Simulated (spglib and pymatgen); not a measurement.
Space group P2₁/c (No. 14); a = 10.4681 Å, b = 10.5500 Å, c = 15.8684 Å, α = γ = 90.00°, β = 130.21°

```tsv
atom	site	symmetry	x	y	z
Cs	4e	1	0.1633	0.1743	0.2503
Cs	4e	1	0.2594	0.4253	0.0445
Cs	4e	1	0.3583	0.9609	0.0427
As	4e	1	0.2597	0.7158	0.2339
Se	4e	1	0.5174	0.1921	0.2647
Se	4e	1	0.1586	0.5159	0.2321
Se	4e	1	0.0518	0.8494	0.0935
Se	4e	1	0.6341	0.3250	0.0935
O	4e	1	0.4425	0.2504	0.4877
```

Task: List all atoms of the conventional cell.

Result: 36 atoms, in fractional coordinates:

```tsv
atom	x	y	z
Cs	0.1633	0.1743	0.2503
Cs	0.1633	0.3257	0.7503
Cs	0.8367	0.6743	0.2497
Cs	0.8367	0.8257	0.7497
Cs	0.2594	0.0747	0.5445
Cs	0.2594	0.4253	0.0445
Cs	0.7406	0.5747	0.9555
Cs	0.7406	0.9253	0.4555
Cs	0.3583	0.5391	0.5427
Cs	0.3583	0.9609	0.0427
Cs	0.6417	0.0391	0.9573
Cs	0.6417	0.4609	0.4573
As	0.2597	0.7158	0.2339
As	0.2597	0.7842	0.7339
As	0.7403	0.2158	0.2661
As	0.7403	0.2842	0.7661
Se	0.4826	0.6921	0.2353
Se	0.4826	0.8079	0.7353
Se	0.5174	0.1921	0.2647
Se	0.5174	0.3079	0.7647
Se	0.1586	0.5159	0.2321
Se	0.1586	0.9841	0.7321
Se	0.8414	0.0159	0.2679
Se	0.8414	0.4841	0.7679
Se	0.0518	0.6506	0.5935
Se	0.0518	0.8494	0.0935
Se	0.9482	0.1506	0.9065
Se	0.9482	0.3494	0.4065
Se	0.3659	0.6750	0.9065
Se	0.3659	0.8250	0.4065
Se	0.6341	0.1750	0.5935
Se	0.6341	0.3250	0.0935
O	0.4425	0.2496	0.9877
O	0.4425	0.2504	0.4877
O	0.5575	0.7496	0.5123
O	0.5575	0.7504	0.0123
```

The structure is the DFT-relaxed one (GGA, GGA+U or r2SCAN) of Materials Project entry mp-1203613. Analysis: spglib and pymatgen, 0.01 Å.
